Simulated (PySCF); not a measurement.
Input file for PySCF: D3(BJ) and D4 dispersion corrections on F2H4Sb2 (a complex), monomers drawn apart or pushed together.

```python
from pyscf import gto
from pyscf.dispersion import dftd3, dftd4

mol = gto.M(
    atom='''
    F     1.00386528   -0.02922006    0.91280718
    Sb   -0.70696686   -0.00928003   -0.04773142
    H    -1.14835051   -1.59500467    0.44086700
    H     0.03980739   -0.65677668   -1.46812291
    F    -0.89474611    0.10597288    3.25384887
    Sb    0.78158229   -0.25862981    4.20620053
    H     0.90161121   -1.87590991    3.64220073
    H    -0.08558143   -0.81047625    5.59830540
    ''',
    basis='def2-svp',
    charge=0, spin=0, verbose=0, max_memory=1800)
d3, d4 = {}, {}
for xc in ['hf', 'pbe', 'blyp', 'revpbe', 'tpss', 'r2scan', 'b3lyp', 'pbe0', 'bhlyp', 'camb3lyp', 'b2plyp']:
    d3[xc] = float(dftd3.DFTD3Dispersion(mol, xc=xc, version='d3bj', atm=False).get_dispersion()['energy'])
    print(f'D3(BJ) {xc:10s} {d3[xc]:14.8f} Eh')
for xc in ['hf', 'pbe', 'blyp', 'revpbe', 'tpss', 'r2scan', 'b3lyp', 'pbe0', 'bhlyp', 'camb3lyp', 'b2plyp']:
    d4[xc] = float(dftd4.DFTD4Dispersion(mol, xc={'camb3lyp': 'cam-b3lyp'}.get(xc, xc), atm=True).get_dispersion()['energy'])
    print(f'D4     {xc:10s} {d4[xc]:14.8f} Eh')
```

It printed:

```
D3(BJ) hf            -0.04254835 Eh
D3(BJ) pbe           -0.00574710 Eh
D3(BJ) blyp          -0.01313362 Eh
D3(BJ) revpbe        -0.01345817 Eh
D3(BJ) tpss          -0.00769992 Eh
D3(BJ) r2scan        -0.00172863 Eh
D3(BJ) b3lyp         -0.01090544 Eh
D3(BJ) pbe0          -0.00541795 Eh
D3(BJ) bhlyp         -0.00904977 Eh
D3(BJ) camb3lyp      -0.00564835 Eh
D3(BJ) b2plyp        -0.00554410 Eh
D4     hf            -0.01987454 Eh
D4     pbe           -0.00637076 Eh
D4     blyp          -0.01358830 Eh
D4     revpbe        -0.01656081 Eh
D4     tpss          -0.00860570 Eh
D4     r2scan        -0.00155848 Eh
D4     b3lyp         -0.01039223 Eh
D4     pbe0          -0.00553396 Eh
D4     bhlyp         -0.00874899 Eh
D4     camb3lyp      -0.00579111 Eh
D4     b2plyp        -0.00451732 Eh
```

The run finished.

Cost: about 0.020 core-seconds (a rough figure).
